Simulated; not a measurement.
In doubt: one-shot GW on d or f shells is unsure (in some of the runs), so the values of those runs are not to be relied on.

Consider CuBiP2Se6 (layers cut from the bulk crystal).

The cell holds 10 atoms: 6 Se, 2 P, 1 Bi and 1 Cu. Cell: a = 6.412 Å, b = 6.412 Å, c = 30.100 Å, α = 90.0°, β = 90.0°, γ = 120.0°. It derives from CuBiP2Se6. Vacuum lies along c.

```xyz
10
Lattice="6.4120 0.0000 0.0000 -3.2060 5.5530 0.0000 0.0000 0.0000 30.1000" Properties=species:S:1:pos:R:3
Se   -2.1026    3.9502   13.3268
Se    1.2662    5.3989   13.3268
Se    0.8364    1.7570   13.3268
P     0.0000    3.7020   13.9169
Bi    3.2060    1.8510   15.0500
Cu    0.0000    0.0000   15.0500
P     0.0000    3.7020   16.1831
Se   -1.2662    5.3989   16.7732
Se   -0.8364    1.7570   16.7732
Se    2.1026    3.9502   16.7732
```

The structure was relaxed with PBEsol-D3(BJ). In the band run's own cell and settings the largest force is 0.05 eV/Å. The runs that relaxed it are not among those shown. Spin-orbit coupling is left out unless a run names it. PAW set soft_2, made with PBE.

Gaps computed with an electronic-structure code without a self-energy: PBEsol 0.83 eV and HSE06 1.87 eV.

**Question.** Estimate the G0W0@PBEsol gap with 3×3×1 mesh, 860 empty bands, screening to 50 eV, default PAW files.

About 1.87 eV: on its mesh the run moves the gap from 0.89 eV by +1.04 eV, and the mesh misses the edges by 0.06 eV. Among the scalar-relativistic levels given, HSE06 is nearest (+0.00 eV). Bands and cutoff are finite, so the gap is not at the basis limit. The miss can reach some tenths of an eV and take either sign; the mesh is an error of its own. Where an edge is built on 6p states of lead, bismuth or thallium, scalar-relativistic gaps usually stand too wide, by a few tenths to over one eV. The mesh in the plane is coarse for a sheet; gap and any exciton binding can still move on denser ones. A d shell, filled or nearly so, lies near the gap. One-shot GW converges very slowly in bands there, not always from below, and on a semilocal start the gap tends to come out low; starts rich in exact exchange can overshoot instead. The many-body steps are scalar-relativistic: spin-orbit coupling is not in them. The program marks a band-edge row as in doubt, so the gap is less sure than its digits.

Measured cost of this study's runs, whether or not they are used above (CuBiP2Se6, 10 atoms, k-mesh 3×3×1, cutoff 420 eV), all on 4 threads of Arm Neoverse V1, shared host:

| run | level | empty bands | screening cutoff | frequencies | wall time |
| --- | --- | --- | --- | --- | --- |
| SCF and bands | PBEsol | – | – | – | 54 s |
| G0W0 | PBEsol | 860 | 50 eV | contour deformation | 18 min |
| SCF and bands | HSE06 | – | – | – | 8.3 min |

[Paths, hosts, dates, memory and timing lines, banners, echoed tables and standing remarks are left out of the program output.]

[Logs are printed without paths, hosts, clocks, repeated set-up lines and the standing remarks that a program may print on its own settings, such as how far it seeks lower states.]

[Runs of the session that timed out or met a known fault of the program may be left out.]

[Cells called generated may have been cut or substituted from an entry of the Crystallography Open Database or the Materials Project.]

[Hosts, paths, dates, database ids (printed as entryN), source tags and the programs' standing remarks are cut or masked in the printed files.]
